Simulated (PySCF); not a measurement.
Gas-phase reaction: 2 CH₂F + C₂H₅F + 2 C = 3 CH₂CHF

Method: PySCF energies (xtb for GFN2) plus ideal-gas RRHO corrections (1 bar). † marks an energy on the PBE0/def2-TZVP geometry and frequencies; other levels use their own. CCSD(T) freezes the core. 6-31G* has spherical d functions here. Open shells (unrestricted): CH₂F (multiplicity 2), C (multiplicity 3); the rest are closed-shell singlets. GFN2 has no spin-polarisation term. Spin-orbit splitting is ignored; it lowers the true energy and changes the entropy of C. B3LYP is the form with VWN-RPA correlation. CH₂F: computed as isolated molecules; such fragments, hydroxides, amides, oligomers or adducts are transient or little studied in the gas. CCSD(T) isn't extrapolated to the basis-set limit.

| level | ΔH°(298 K), kJ |
|---|---|
| B3LYP/6-31G* | ___ |
| BLYP/def2-TZVP† | -1526 |
| CCSD(T)/def2-TZVPP† | -1475 |
| GFN2-xTB | ___ |
| HF/6-31G* | ___ |
| HF/def2-TZVP† | -1041 |
| M06-2X/def2-TZVP† | -1527 |
| PBE0/def2-TZVP | ___ |

Task: What belongs in the gaps?

Result: 
- B3LYP/6-31G*, ΔH°(298 K), kJ: -1505
- GFN2-xTB, ΔH°(298 K), kJ: -2000
- HF/6-31G*, ΔH°(298 K), kJ: -1029
- PBE0/def2-TZVP, ΔH°(298 K), kJ: -1531
